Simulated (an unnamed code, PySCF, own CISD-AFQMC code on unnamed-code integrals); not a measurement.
C3H2, SMILES `[C]=C=C` (excited triplet) (charge 0, multiplicity 3). This triplet is an excited state, 1.26 eV above the relaxed singlet at the level B3LYP-D3(BJ)/def2-TZVP (PySCF).

Cartesian coordinates (Å):
```xyz
5

C      2.0189     0.1043     0.7051
C      0.7631    -0.1297     0.5681
C     -0.5621    -0.0174     0.3748
H     -1.0277     0.9409     0.1820
H     -1.1921    -0.8981     0.4098
```
Charge 0, spin multiplicity 3.

Frozen-core correlation energies in cc-pVDZ at a geometry from B3LYP-D3(BJ)/def2-TZVP, on an HF energy of -114.58199 Ha (<S^2> = 2.17). Wave-function levels are from the unnamed code, the walk from an own CISD-AFQMC code on the unnamed code integrals (time step 0.005/Ha, trial state from CCSD amplitudes, largest double 0.10).

```
level     correlation energy (mHa)
--------  ------------------------
MP2                         -321.0
CCSD                        -364.2
CCSD(T)                     -380.0
CCSDT(Q)                    -383.0
```

Question: What correlation energy does phaseless AFQMC give, and where does it lie among these levels?

Answer: -381.0 ± 0.4 mHa (one standard error). AFQMC minus each level: MP2 -60.0 mHa, CCSD -16.7 mHa, CCSD(T) -1.0 mHa, CCSDT(Q) +2.0 mHa. The trial state is poor here (a large double or spin contamination), so the constraint can bias the walk beyond its error bar.
